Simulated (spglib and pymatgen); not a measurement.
```cif
data_Co4I2Nd4
_chemical_formula_sum 'Nd4 Co4 I2'
_space_group_name_H-M_alt 'P63/mmc'
_space_group_IT_number 194
_space_group_name_Hall '-P 6c 2c'
_cell_length_a 4.05404
_cell_length_b 4.05404
_cell_length_c 17.62419
_cell_angle_alpha 90.000
_cell_angle_beta 90.000
_cell_angle_gamma 120.000
loop_
_atom_site_label
_atom_site_type_symbol
_atom_site_symmetry_multiplicity
_atom_site_Wyckoff_symbol
_atom_site_fract_x
_atom_site_fract_y
_atom_site_fract_z
_atom_site_occupancy
Nd1 Nd 4 e 0.00000 0.00000 0.10619 1
Co1 Co 4 f 0.66667 0.33333 0.00269 1
I1 I 2 c 0.33333 0.66667 0.25000 1
```

### Question
How many optical modes are there at Γ, of which symmetry, and which show in IR and Raman spectra?

### Answer
Point group 6/mmm, 10 atoms in the primitive cell, 30 modes. Γ = 2A1g + 3B1g + 2E1g + 3E2g + 3A2u + 2B2u + 3E1u + 2E2u. Acoustic: A2u + E1u. IR active: 2A2u + 2E1u. Raman active: 2A1g + 2E1g + 3E2g. Silent: 3B1g + 2B2u + 2E2u. (Labels as in phonopy's character tables, standard setting.)

Structure: Materials Project mp-1206451, relaxed with DFT. Analysis: spglib and pymatgen, 0.01 Å.
